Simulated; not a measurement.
**One system, several functionals: PbSe (rock salt), cut as (110) film, 3 layers, bare**

Plane waves (420 eV; r2SCAN 500 eV), PAW. Every level runs on PBE's geometry and lattice, references too; where a level's own lattice differs, its energies carry a bias. Cell Pb3Se3 with vacuum; energies are static and count from the bulk or sheet. The relaxation kept the symmetry of its start, so a lower minimum of less symmetry isn't excluded. The in-plane lattice is held at the bulk value. The smallest surface cell admits no reconstruction. Γ-centred 4×6×1 mesh, Fermi-Dirac smearing of 0.02 eV. Scalar-relativistic, no spin-orbit coupling.

```json
[
 {"level": "LDA", "excess energy per area of one face (J/m²)": "0.68", "work function (eV)": "4.71", "pressure of the bulk reference at PBE's lattice (GPa)": "-4.1", "cost of a single point against PBEsol's (rough)": "1"},
 {"level": "PBEsol", "excess energy per area of one face (J/m²)": "0.60", "work function (eV)": "4.47", "pressure of the bulk reference at PBE's lattice (GPa)": "-2.6", "cost of a single point against PBEsol's (rough)": "1"},
 {"level": "PBE", "excess energy per area of one face (J/m²)": "0.50", "work function (eV)": "4.39", "pressure of the bulk reference at PBE's lattice (GPa)": "0.0", "cost of a single point against PBEsol's (rough)": "like PBEsol"},
 {"level": "r2SCAN", "excess energy per area of one face (J/m²)": "0.60", "work function (eV)": "4.46", "pressure of the bulk reference at PBE's lattice (GPa)": "-0.9", "cost of a single point against PBEsol's (rough)": "2"},
 {"level": "HSE06", "excess energy per area of one face (J/m²)": "0.57", "work function (eV)": "4.49", "pressure of the bulk reference at PBE's lattice (GPa)": "–", "cost of a single point against PBEsol's (rough)": "–"}
]
```
